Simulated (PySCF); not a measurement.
Gas-phase reaction: 2 Br₂ + O₂ + 2 H₂O = 4 HOBr

Method: PySCF energies plus ideal-gas RRHO corrections (1 bar). † marks an energy on the PBE0/def2-TZVP geometry and frequencies; other levels use their own. MP2 and CCSD(T) freeze the core. 6-31G* has spherical d functions here. Open shells (unrestricted): O₂ (multiplicity 3); the rest are closed-shell singlets. B3LYP is the form with VWN-RPA correlation. Br: all electrons, no relativistic terms. MP2 isn't extrapolated to the basis-set limit. CCSD(T) isn't extrapolated to the basis-set limit.

| level | ΔH°(298 K), kJ |
|---|---|
| B3LYP/6-31G* | … |
| CCSD(T)/def2-SVP† | 229 |
| HF/def2-TZVP† | 300 |
| MP2/def2-TZVPP† | 165 |
| PBE0/def2-QZVP† | … |

Some entries are withheld; supply them.


- B3LYP/6-31G*, ΔH°(298 K), kJ: 196
- PBE0/def2-QZVP†, ΔH°(298 K), kJ: 196
